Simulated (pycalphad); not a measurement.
Source of the numbers: pycalphad with the COST 507 light-alloy database (1999); pressure 1 atm. The data set is of 1999 and partly superseded. Kinetics are ignored, which matters at the lower temperatures.

Molar enthalpy of Al-1.188Cr (wt.%) in equilibrium (SER reference):

```json
[
 {"T (°C)": "1577", "H (kJ/mol)": "57.81", "phases": "liquid"},
 {"T (°C)": "1497", "H (kJ/mol)": "55.26", "phases": "liquid"},
 {"T (°C)": "1417", "H (kJ/mol)": "52.72", "phases": "liquid"},
 {"T (°C)": "1337", "H (kJ/mol)": "50.17", "phases": "liquid"},
 {"T (°C)": "1257", "H (kJ/mol)": "47.63", "phases": "liquid"},
 {"T (°C)": "1177", "H (kJ/mol)": "45.08", "phases": "liquid"},
 {"T (°C)": "1097", "H (kJ/mol)": "42.54", "phases": "liquid"},
 {"T (°C)": "1017", "H (kJ/mol)": "40.00", "phases": "liquid"},
 {"T (°C)": "937", "H (kJ/mol)": "37.45", "phases": "liquid"},
 {"T (°C)": "857", "H (kJ/mol)": "34.91", "phases": "liquid"},
 {"T (°C)": "817", "H (kJ/mol)": "33.64", "phases": "liquid"},
 {"T (°C)": "777", "H (kJ/mol)": "32.37", "phases": "liquid"},
 {"T (°C)": "697", "H (kJ/mol)": "29.35", "phases": "liquid + AL13CR2"},
 {"T (°C)": "657", "H (kJ/mol)": "17.62", "phases": "fcc + AL13CR2"},
 {"T (°C)": "617", "H (kJ/mol)": "16.25", "phases": "fcc + AL13CR2"},
 {"T (°C)": "537", "H (kJ/mol)": "13.65", "phases": "fcc + AL13CR2"},
 {"T (°C)": "457", "H (kJ/mol)": "11.19", "phases": "fcc + AL13CR2"},
 {"T (°C)": "377", "H (kJ/mol)": "8.84", "phases": "fcc + AL13CR2"},
 {"T (°C)": "297", "H (kJ/mol)": "6.57", "phases": "fcc + AL13CR2"}
]
```

Cooling from 777 °C to 657 °C, across the freezing range, releases 14.7 kJ/mol, or 543 J/g. The slope is 32 J/(mol K) in the liquid and 34 J/(mol K) just below the solidus, where it includes any heat of precipitation. Liquidus 743 °C, solidus 662 °C. Changes were sought between steps of 40 K, so a narrower field can be missed.

Database names, with the compositions (at.%) that they take in these runs: AL13CR2: Al 87 Cr 13.
